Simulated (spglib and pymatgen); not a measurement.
**TbMg in Pm-3m**

```cif
data_MgTb
_chemical_formula_sum 'Tb1 Mg1'
_space_group_name_H-M_alt 'Pm-3m'
_space_group_IT_number 221
_space_group_name_Hall '-P 4 2 3'
_cell_length_a 3.79887
_cell_length_b 3.79887
_cell_length_c 3.79887
_cell_angle_alpha 90.000
_cell_angle_beta 90.000
_cell_angle_gamma 90.000
loop_
_atom_site_label
_atom_site_type_symbol
_atom_site_symmetry_multiplicity
_atom_site_Wyckoff_symbol
_atom_site_fract_x
_atom_site_fract_y
_atom_site_fract_z
_atom_site_occupancy
Tb1 Tb 1 b 0.50000 0.50000 0.50000 1
Mg1 Mg 1 a 0.00000 0.00000 0.00000 1
```

### Question
How many optical modes are there at Γ, of which symmetry, and which show in IR and Raman spectra?

### Answer
Point group m-3m, 2 atoms in the primitive cell, 6 modes. Γ = 2T1u. Acoustic: T1u. IR active: T1u. Raman active: none. Silent: none. (Labels as in phonopy's character tables, standard setting.)

Coordinates from mp-1635 of the Materials Project (computed, not measured). Worked out with spglib and pymatgen to 0.01 Å.
